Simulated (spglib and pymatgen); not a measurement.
**Eu$_{3}$Ge$_{5}$ in Cmcm**

Space group Cmcm (No. 63); a = 9.7241 Å, b = 7.9305 Å, c = 9.7588 Å, α = 90.00°, β = 90.00°, γ = 90.00°

```json
[
 {"atom": "Eu", "site": "8e", "symmetry": "2..", "x": "0.2943", "y": "0.0000", "z": "0.0000"},
 {"atom": "Eu", "site": "4c", "symmetry": "m2m", "x": "0.0000", "y": "0.1542", "z": "0.7500"},
 {"atom": "Ge", "site": "8g", "symmetry": "..m", "x": "0.1906", "y": "0.2129", "z": "0.2500"},
 {"atom": "Ge", "site": "8f", "symmetry": "m..", "x": "0.0000", "y": "0.1935", "z": "0.0597"},
 {"atom": "Ge", "site": "4c", "symmetry": "m2m", "x": "0.0000", "y": "0.4456", "z": "0.2500"}
]
```

Problem. Decompose the zone-centre vibrations into irreducible representations and say which are IR or Raman active.

Solution. Point group mmm, 16 atoms in the primitive cell, 48 modes. Γ = 7Ag + 7B1g + 4B2g + 6B3g + 3Au + 7B1u + 8B2u + 6B3u. Acoustic: B1u + B2u + B3u. IR active: 6B1u + 7B2u + 5B3u. Raman active: 7Ag + 7B1g + 4B2g + 6B3g. Silent: 3Au. (Labels as in phonopy's character tables, standard setting.)

The structure is the DFT-relaxed one (GGA, GGA+U or r2SCAN) of Materials Project entry mp-1189484. Analysis: spglib and pymatgen, 0.01 Å.
